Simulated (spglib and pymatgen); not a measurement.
```cif
data_Ga2Mn6
_chemical_formula_sum 'Mn6 Ga2'
_space_group_name_H-M_alt 'P63/mmc'
_space_group_IT_number 194
_space_group_name_Hall '-P 6c 2c'
_cell_length_a 5.14174
_cell_length_b 5.14174
_cell_length_c 4.18644
_cell_angle_alpha 90.000
_cell_angle_beta 90.000
_cell_angle_gamma 120.000
loop_
_atom_site_label
_atom_site_type_symbol
_atom_site_symmetry_multiplicity
_atom_site_Wyckoff_symbol
_atom_site_fract_x
_atom_site_fract_y
_atom_site_fract_z
_atom_site_occupancy
Mn1 Mn 6 h 0.31597 0.15799 0.25000 1
Ga1 Ga 2 c 0.33333 0.66667 0.25000 1
```

Task: Do the factor-group analysis of the Γ-point phonons.

Result: Point group 6/mmm, 8 atoms in the primitive cell, 24 modes. Γ = A1g + A2g + 2B1g + E1g + 3E2g + 2A2u + B1u + B2u + 3E1u + E2u. Acoustic: A2u + E1u. IR active: A2u + 2E1u. Raman active: A1g + E1g + 3E2g. Silent: A2g + 2B1g + B1u + B2u + E2u. (Labels as in phonopy's character tables, standard setting.)

The structure is the DFT-relaxed one (GGA, GGA+U or r2SCAN) of Materials Project entry mp-1078584. By spglib and pymatgen, symprec 0.01 Å.
